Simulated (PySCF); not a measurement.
Gas-phase reaction: 2 H₃SiGeH₃ → Ge₂H₆ + 2 SiH₃

Computed with PySCF and rigid-rotor harmonic-oscillator thermochemistry at 1 bar. † marks an energy on the PBE0/def2-TZVP geometry and frequencies. CCSD(T) freezes the core. Open shells (unrestricted): SiH₃ (multiplicity 2); the rest are closed-shell singlets. Ge: all electrons, no relativistic terms. CCSD(T) isn't extrapolated to the basis-set limit; its ΔH°(298 K) is 292.8 kJ in def2-SVP and 310.3 kJ in def2-TZVPP. The harmonic model lacks anharmonicity and excited electronic states, which grow with temperature; levels with a mode under 35 cm⁻¹ are left out. Internal rotation in H₃SiGeH₃, Ge₂H₆ is treated as a harmonic vibration of one conformer, which makes the entropy rough.

ΔH° and ΔS° at 298 K: CCSD(T)/def2-SVP† 293 kJ, 148 J/K; CCSD(T)/def2-TZVPP† 310 kJ, 148 J/K; HF/def2-TZVP† 226 kJ, 148 J/K; M06-2X/def2-TZVP† 299 kJ, 148 J/K.

Q: With the heat capacities included, give log10 K (1 bar) at 500, 1000, 1600, 1800, 2500 K from CCSD(T)/def2-SVP†, CCSD(T)/def2-TZVPP†, HF/def2-TZVP†, M06-2X/def2-TZVP†.

A: 
```json
[
 {"T (K)": "500", "CCSD(T)/def2-SVP†": "-22.9", "CCSD(T)/def2-TZVPP†": "-24.7", "HF/def2-TZVP†": "-15.8", "M06-2X/def2-TZVP†": "-23.5"},
 {"T (K)": "1000", "CCSD(T)/def2-SVP†": "-7.7", "CCSD(T)/def2-TZVPP†": "-8.6", "HF/def2-TZVP†": "-4.2", "M06-2X/def2-TZVP†": "-8.1"},
 {"T (K)": "1600", "CCSD(T)/def2-SVP†": "-2.2", "CCSD(T)/def2-TZVPP†": "-2.8", "HF/def2-TZVP†": "0.0", "M06-2X/def2-TZVP†": "-2.4"},
 {"T (K)": "1800", "CCSD(T)/def2-SVP†": "-1.2", "CCSD(T)/def2-TZVPP†": "-1.7", "HF/def2-TZVP†": "0.7", "M06-2X/def2-TZVP†": "-1.4"},
 {"T (K)": "2500", "CCSD(T)/def2-SVP†": "1.0", "CCSD(T)/def2-TZVPP†": "0.6", "HF/def2-TZVP†": "2.4", "M06-2X/def2-TZVP†": "0.8"}
]
```
